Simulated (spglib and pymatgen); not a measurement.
DyMnO3 in P6₃cm

Space group P6₃cm (No. 185); a = 6.1361 Å, b = 6.1361 Å, c = 11.4285 Å, α = 90.00°, β = 90.00°, γ = 120.00°

| atom | site | symmetry | x | y | z |
|---|---|---|---|---|---|
| Dy | 2a | 3.m | 0.0000 | 0.0000 | 0.2837 |
| Dy | 4b | 3.. | 0.3333 | 0.6667 | 0.2388 |
| Mn | 6c | ..m | 0.3336 | 0.3336 | 0.5079 |
| O | 6c | ..m | 0.3064 | 0.3064 | 0.6713 |
| O | 6c | ..m | 0.3596 | 0.3596 | 0.3447 |
| O | 2a | 3.m | 0.0000 | 0.0000 | 0.4856 |
| O | 4b | 3.. | 0.3333 | 0.6667 | 0.0267 |

Problem. List all atoms of the conventional cell.

Solution. 30 atoms, in fractional coordinates:

| atom | x | y | z |
|---|---|---|---|
| Dy | 0.0000 | 0.0000 | 0.2837 |
| Dy | 0.0000 | 0.0000 | 0.7837 |
| Dy | 0.3333 | 0.6667 | 0.2388 |
| Dy | 0.3333 | 0.6667 | 0.7388 |
| Dy | 0.6667 | 0.3333 | 0.2388 |
| Dy | 0.6667 | 0.3333 | 0.7388 |
| Mn | 0.0000 | 0.3336 | 0.0079 |
| Mn | 0.0000 | 0.6664 | 0.5079 |
| Mn | 0.3336 | 0.0000 | 0.0079 |
| Mn | 0.3336 | 0.3336 | 0.5079 |
| Mn | 0.6664 | 0.0000 | 0.5079 |
| Mn | 0.6664 | 0.6664 | 0.0079 |
| O | 0.0000 | 0.3064 | 0.1713 |
| O | 0.0000 | 0.6936 | 0.6713 |
| O | 0.3064 | 0.0000 | 0.1713 |
| O | 0.3064 | 0.3064 | 0.6713 |
| O | 0.6936 | 0.0000 | 0.6713 |
| O | 0.6936 | 0.6936 | 0.1713 |
| O | 0.0000 | 0.3596 | 0.8447 |
| O | 0.0000 | 0.6404 | 0.3447 |
| O | 0.3596 | 0.0000 | 0.8447 |
| O | 0.3596 | 0.3596 | 0.3447 |
| O | 0.6404 | 0.0000 | 0.3447 |
| O | 0.6404 | 0.6404 | 0.8447 |
| O | 0.0000 | 0.0000 | 0.4856 |
| O | 0.0000 | 0.0000 | 0.9856 |
| O | 0.3333 | 0.6667 | 0.0267 |
| O | 0.3333 | 0.6667 | 0.5267 |
| O | 0.6667 | 0.3333 | 0.0267 |
| O | 0.6667 | 0.3333 | 0.5267 |

The structure is the DFT-relaxed one (GGA, GGA+U or r2SCAN) of Materials Project entry mp-542479. (spglib and pymatgen; tolerance 0.01 Å.)
